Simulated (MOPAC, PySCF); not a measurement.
ClF3Si, SMILES `F[Si](F)(F)Cl`, neutral singlet in the gas phase. 

Z-matrix (Å, degrees):
```
Si
F 1 1.5852
F 1 1.5852 2 108.54
F 1 1.5852 2 108.54 3 -117.78
Cl 1 2.0154 2 110.39 4 -121.11
```
Charge 0, multiplicity 1.

All levels are single points at this geometry (PBE-D3(BJ)/def2-TZVP); Pople sets use spherical d functions. Orbital energies aren't observables, and empty levels follow the basis.

```
level                          HOMO (eV)  LUMO (eV)  gap (eV)  dipole (D)  vertical IE, Delta-SCF (eV)
-----------------------------  ---------  ---------  --------  ----------  ---------------------------
PBE-D3(BJ)/def2-TZVP in PySCF      -8.92      -0.94      7.99        0.65                        12.77
B3LYP/3-21G in PySCF              -10.23      -0.59      9.64        0.13                            –
B3LYP/6-311+G** in PySCF          -10.30      -1.03      9.28        0.74                            –
B3LYP/6-31G* in PySCF             -10.00      -0.05      9.94        0.29                        13.09
B3LYP/LANL2DZ in PySCF            -10.73      -1.41      9.32        0.66                            –
BP86/6-31G* in PySCF               -8.85      -0.84      8.01        0.20                            –
M06-2X/6-31G* in PySCF            -11.73       1.29     13.02        0.25                            –
PBE/6-31G* in PySCF                -8.75      -0.80      7.95        0.21                            –
SVWN5/6-31G* in PySCF              -8.89      -1.08      7.81        0.26                            –
HF/3-21G in PySCF                 -14.40       3.71     18.11        0.01                            –
HF/6-31G* in PySCF                -13.98       4.19     18.17        0.37                        12.44
PM6 in MOPAC                      -12.14      -0.44     11.70        0.64                            –
PM7 in MOPAC                      -12.46      -1.58     10.88        0.83                            –
```
